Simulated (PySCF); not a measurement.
Gas-phase reaction: SiH4 + Si + 2 CH2 = 2 H2CSiH2

Method: PySCF energies plus ideal-gas RRHO corrections (1 bar). † marks an energy on the PBE0/def2-TZVP geometry and frequencies; other levels use their own. CCSD(T) freezes the core. 6-31G* has spherical d functions here. Open shells (unrestricted): Si (multiplicity 3, electronic degeneracy 9), CH2 (multiplicity 3); the rest are closed-shell singlets. Spin-orbit splitting is ignored; it lowers the true energy and changes the entropy of Si. B3LYP is the form with VWN-RPA correlation. H2CSiH2: computed as isolated molecules; such fragments, hydroxides, amides, oligomers or adducts are transient or little studied in the gas. CCSD(T) isn't extrapolated to the basis-set limit; its ΔH°(298 K) is -793.6 kJ in def2-SVP and -845.3 kJ in def2-TZVPP. The harmonic model lacks anharmonicity and excited electronic states, which grow with temperature; levels with a mode under 35 cm⁻¹ are left out.

ΔH° and ΔS° at 298 K: B3LYP/6-31G* -837 kJ, -273 J/K; B3LYP/def2-TZVP† -852 kJ, -274 J/K; BLYP/def2-TZVP† -868 kJ, -274 J/K; CCSD(T)/def2-SVP† -794 kJ, -274 J/K.

### Question
With the heat capacities included, give log10 K (1 bar) at 1000, 1200, 1400, 1600, 1800 K from B3LYP/6-31G*, B3LYP/def2-TZVP†, BLYP/def2-TZVP†, CCSD(T)/def2-SVP†.

### Answer
```tsv
T (K)	B3LYP/6-31G*	B3LYP/def2-TZVP†	BLYP/def2-TZVP†	CCSD(T)/def2-SVP†
1000	29.3	30.1	30.9	27.0
1200	22.1	22.7	23.4	20.2
1400	16.9	17.5	18.0	15.3
1600	13.1	13.5	14.0	11.6
1800	10.1	10.5	10.9	8.8
```
